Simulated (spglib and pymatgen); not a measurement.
Yb3Pd4 structure problem

Space group R-3, hexagonal axes (No. 148); a = 12.898 Å, b = 12.898 Å, c = 5.802 Å, α = 90.00°, β = 90.00°, γ = 120.00°

| atom | site | symmetry | x | y | z |
|---|---|---|---|---|---|
| Yb | 18f | 1 | 0.0412 | 0.2135 | 0.2258 |
| Pd | 3a | -3. | 0.0000 | 0.0000 | 0.0000 |
| Pd | 3b | -3. | 0.0000 | 0.0000 | 0.5000 |
| Pd | 18f | 1 | 0.4060 | 0.1228 | 0.0444 |

**Question.** Which reflections appear in the electron diffraction pattern down [210]?

**Answer.** one of each Friedel pair, out to 0.60 1/Å (kinematic intensities, thin crystal, no double diffraction; above 0.5 % of the strongest):

| hkl | g (1/Å) | d (Å) | I (%) |
|---|---|---|---|
| 2 -4 0 | 0.310 | 3.225 | 10 |
| 003 | 0.517 | 1.934 | 5.6 |
| 1 -2 3 | 0.540 | 1.852 | 7.8 |
| 1 -2 -3 | 0.540 | 1.852 | 6.6 |
| 2 -4 3 | 0.603 | 1.658 | 100 |
| 2 -4 -3 | 0.603 | 1.658 | 42 |

Structure: Materials Project mp-1105057, relaxed with DFT. (spglib and pymatgen; tolerance 0.01 Å.)
